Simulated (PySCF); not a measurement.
Gas-phase reaction: O3 + 4 SiH2F2 + SiHF ⇌ 3 SiF3OH + 2 SiH3

Method: PySCF energies plus ideal-gas RRHO corrections (1 bar). † marks an energy on the PBE0/def2-TZVP geometry and frequencies; other levels use their own. 6-31G* has spherical d functions here. Open shells (unrestricted): SiH3 (multiplicity 2); the rest are closed-shell singlets. B3LYP is the form with VWN-RPA correlation. SiHF, SiF3OH: computed as isolated molecules; such fragments, hydroxides, amides, oligomers or adducts are transient or little studied in the gas. The harmonic model lacks anharmonicity and excited electronic states, which grow with temperature; levels with a mode under 35 cm⁻¹ are left out. Strong static correlation: O3. Internal rotation in SiF3OH is treated as a harmonic vibration of one conformer, which makes the entropy rough.

ΔH° and ΔS° at 298 K: B3LYP/6-31G* -1025 kJ, -132 J/K; HF/def2-TZVP† -1379 kJ, -143 J/K; M06-2X/def2-TZVP† -1229 kJ, -143 J/K.

Question: With the heat capacities included, give log10 K (1 bar) at 500, 1200, 1400, 1800, 2500 K from B3LYP/6-31G*, HF/def2-TZVP†, M06-2X/def2-TZVP†.

Answer: 
| T (K) | B3LYP/6-31G* | HF/def2-TZVP† | M06-2X/def2-TZVP† |
|---|---|---|---|
| 500 | 100.5 | 136.8 | 121.2 |
| 1200 | 38.8 | 53.6 | 47.1 |
| 1400 | 32.6 | 45.2 | 39.6 |
| 1800 | 24.3 | 33.9 | 29.6 |
| 2500 | 16.3 | 23.0 | 19.9 |
